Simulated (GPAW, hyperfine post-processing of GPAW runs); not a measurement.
# LiFe5O5F: isotropic lines and sites in a paramagnetic 7Li spectrum

Calculated values: DFT, revPBE+U, plane-wave PAW, GPAW setups, collinear spin, scalar-relativistic (GPAW), contact and point-dipole shifts scaled to 320 K with Θ = 0 K (a pure Curie law); spin-only moments, above the ordering temperature.

```xyz
12
Lattice="3.0878 -1.7852 0.0000 3.0878 1.7852 0.0000 -0.0133 0.0000 13.4134" Properties=species:S:1:pos:R:3 pbc="T T T"
Fe    4.0411    0.0000   10.9189
Fe    4.1378    0.0000    1.9685
Fe    4.0864    0.0000    6.4467
Fe    2.0493    0.0000    8.7130
Fe    2.0981    0.0000    4.1582
F     4.0962    0.0000   13.1510
O     4.1883    0.0000    8.6973
O     4.1050    0.0000    4.1916
O     1.9994    0.0000    1.8843
O     2.0483    0.0000   10.9970
O     2.0862    0.0000    6.4375
Li    2.0325    0.0000   13.1477
```

7Li MAS at 4.7 T (77.8 MHz), 62.5 kHz, 320 K; contact and dipolar shift alone, no orbital or quadrupolar part; lines under 1.5 % of the strongest are left out. NMR lines, with heights relative to the strongest:

| position (ppm) | intensity |
| --- | --- |
| -2748.3 | 1.6 |
| -1944.7 | 8.7 |
| -1141.2 | 54 |
| -337.6 | 100 |
| 466.0 | 46 |
| 1269.6 | 16 |
| 2073.2 | 49 |
| 2876.7 | 22 |
| 3680.3 | 11 |
| 4483.9 | 2.9 |

Q: Find the isotropic shifts among the lines and assign them to the Li sites.

Sidebands are spaced by 804 ppm (the spinning rate over the resonance of 77.8 MHz). An isotropic line need not be the tallest: it is the area-weighted centre of its own family of sidebands, and the one that stays put when the rate is changed. Isotropic shifts: 466 ppm for atom 12 (8 Fe through links of 88 to 93° (12) and 176 to 180° (2)), reduced anisotropy 3398 ppm.

Measured cost of this study's runs, whether or not they are used above (GPAW, revPBE+U, spin-polarised, LiFe5O5F, 12 atoms, cutoff 500 eV), all on 4 MPI ranks of Arm Neoverse V1, shared host:

| run | k-mesh | runs | wall time |
| --- | --- | --- | --- |
| SCF | 6×6×2 | 5 | 5.6 to 12 min each |
| relaxation | 5×5×2 | 1 | 17 min |

[Logs are printed without paths, hosts, clocks, repeated set-up lines and the standing remarks that a program may print on its own settings, such as how far it seeks lower states.]

[Hosts, paths, dates, database ids (printed as entryN), source tags and the programs' standing remarks are cut or masked in the printed files.]
